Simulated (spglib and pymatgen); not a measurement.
A powder of Sn₂Pt is cubic.

Simulated powder pattern, Cu Kα1, λ = 1.54056 Å (kinematic, ideal powder, no thermal factors, no anomalous dispersion; the 18 strongest lines at most, above 1 %, up to 2θ = 90°):

```
2θ (°)  I/Imax (%)
------  ----------
23.74           49
27.48          1.4
39.25          100
46.39           26
56.72           17
62.35           11
71.15           35
76.21          8.2
84.41           11
89.27          8.7
```

Problem. What lattice and cell parameters give these lines?

Solution. With 1/d² = (h² + k² + l²)/a², the values of sin²θ stand in the ratios 3 : 4 : 8 : 11 : 16 : 19 : 24 : 27 : 32 : 35. Centring F, a = b = c = 6.4862 Å, α = β = γ = 90.00°. Lines: 23.74° (111), 27.48° (200), 39.25° (220), 46.39° (311), 56.72° (400), 62.35° (331), 71.15° (422), 76.21° (511)+(333), 84.41° (440), 89.27° (531). The structure behind the pattern has space group Fm-3m (No. 225); the lines alone need not fix it.

The structure is the DFT-relaxed one (GGA, GGA+U or r2SCAN) of Materials Project entry mp-19962. (spglib and pymatgen; tolerance 0.01 Å.)
